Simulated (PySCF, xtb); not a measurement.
GeHF2Br, SMILES [Br][GeH]([F])[F].

Harmonic wavenumbers (cm⁻¹) from GFN2-xTB in xtb at its own minimum, in rising order: 124, 148, 182, 304, 484, 496, 548, 566, 1962.

Task: What does B3LYP-D3(BJ)/def2-SVP run with PySCF 2.14.0 give at its own minimum? (An estimate is asked for; the answer gives what the named calculation found.)

Result: 155, 191, 247, 327, 701, 719, 729, 747, 2209. Paired by order, the mean absolute difference is 134 cm⁻¹ and the zero-point energies are 6.9 and 8.6 kcal/mol.
